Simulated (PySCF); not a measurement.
Gas-phase reaction: SF4 + 3 S = 4 SF

Computed with PySCF and rigid-rotor harmonic-oscillator thermochemistry at 1 bar. Table values come from the NASA 1993 polynomials. S°(298 K) at PBE0/def2-TZVP differs from the NASA 1993 table for SF4 (-5 J/mol/K); whether the harmonic model or the table's entry is off was not settled. † marks an energy on the PBE0/def2-TZVP geometry and frequencies; other levels use their own. CCSD(T) freezes the core. 6-31G* has spherical d functions here. Open shells (unrestricted): S (multiplicity 3, electronic degeneracy 9), SF (multiplicity 2, electronic degeneracy 4); the rest are closed-shell singlets. Spin-orbit splitting is ignored; it lowers the true energy and changes the entropy of S, SF. B3LYP is the form with VWN-RPA correlation. CCSD(T) isn't extrapolated to the basis-set limit; its ΔH°(298 K) is -29.2 kJ in def2-SVP and -16.2 kJ in def2-TZVPP. The harmonic model lacks anharmonicity and excited electronic states, which grow with temperature; levels with a mode under 35 cm⁻¹ are left out. The table's entry may be an old estimate for SF4, SF (not checked at source).

log10 K (1 bar standard state):

```csv
T (K),table,B3LYP/6-31G*,CCSD(T)/def2-SVP†,M06-2X/def2-TZVP†
500,6.7,11.9,8.5,12.0
600,6.4,10.7,7.9,10.8
1200,5.3,7.6,6.2,7.7
1600,5.0,6.7,5.6,6.8
2500,4.4,5.6,4.9,5.6
```
Ten kJ in ΔG° is worth 1.04 decades in K at 500 K and 0.21 at 2500 K.
